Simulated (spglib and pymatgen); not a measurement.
## Y₂GaNi₂ in Immm

```cif
data_Ga2Ni4Y4
_chemical_formula_sum 'Y4 Ga2 Ni4'
_space_group_name_H-M_alt 'Immm'
_space_group_IT_number 71
_space_group_name_Hall '-I 2 2'
_cell_length_a 4.17117
_cell_length_b 5.33088
_cell_length_c 8.24870
_cell_angle_alpha 90.000
_cell_angle_beta 90.000
_cell_angle_gamma 90.000
loop_
_atom_site_label
_atom_site_type_symbol
_atom_site_symmetry_multiplicity
_atom_site_Wyckoff_symbol
_atom_site_fract_x
_atom_site_fract_y
_atom_site_fract_z
_atom_site_occupancy
Y1 Y 4 j 0.00000 0.50000 0.20213 1
Ga1 Ga 2 a 0.00000 0.00000 0.00000 1
Ni1 Ni 4 h 0.00000 0.23241 0.50000 1
```

Q: Describe the stacking of atomic layers parallel to (001) and the surface mesh of an ideal cut.

A: Surface mesh 4.171 Å × 5.331 Å, angle 90.0°, area 22.24 Å². The stacking repeats (up to a lateral shift) every 4.124 Å. Layers (atoms within 0.1 Å grouped), per mesh:

```tsv
layer	height (Å)	atoms	gap to next (Å)
1	0.00	Ga Ni2	1.67
2	1.67	Y	0.79
3	2.46	Y	1.67
```

Structure: Materials Project mp-1070755, relaxed with DFT. Analysis: spglib and pymatgen, 0.01 Å.
